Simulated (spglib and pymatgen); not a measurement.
Space group Pnnm (No. 58); a = 13.1841 Å, b = 15.8612 Å, c = 3.7281 Å, α = 90.00°, β = 90.00°, γ = 90.00°

```csv
atom,site,symmetry,x,y,z
Er,4g,..m,0.2442,0.5994,0.0000
Er,4g,..m,0.3176,0.3527,0.0000
Er,4g,..m,0.5483,0.2216,0.0000
Cr,2c,..2/m,0.0000,0.5000,0.0000
Cr,2a,..2/m,0.0000,0.0000,0.0000
S,4g,..m,0.8184,0.0201,0.0000
S,4g,..m,0.0208,0.0983,0.5000
S,4g,..m,0.1049,0.7476,0.0000
S,4g,..m,0.1880,0.2102,0.0000
S,4g,..m,0.4161,0.0759,0.0000
S,4g,..m,0.1189,0.3899,0.0000
```

Q: Which reflections appear in the electron diffraction pattern down [111]?

A: one of each Friedel pair, out to 0.59 1/Å (kinematic intensities, thin crystal, no double diffraction; above 0.5 % of the strongest):

```csv
hkl,g (1/Å),d (Å),I (%)
2 -2 0,0.197,5.069,2.9
0 1 -1,0.276,3.629,41
1 0 -1,0.279,3.587,14
3 -3 0,0.296,3.380,23
1 -2 1,0.306,3.269,29
2 -1 -1,0.315,3.179,21
2 -3 1,0.362,2.766,42
3 -2 -1,0.374,2.676,15
4 -4 0,0.395,2.535,0.6
3 -4 1,0.433,2.310,16
4 -3 -1,0.447,2.237,1.0
5 -5 0,0.493,2.028,0.6
4 -5 1,0.513,1.949,31
5 -4 -1,0.529,1.892,42
0 2 -2,0.551,1.815,1.4
3 -1 -2,0.586,1.706,4.4
```

Coordinates from mp-18420 of the Materials Project (computed, not measured). Analysis: spglib and pymatgen, 0.01 Å.
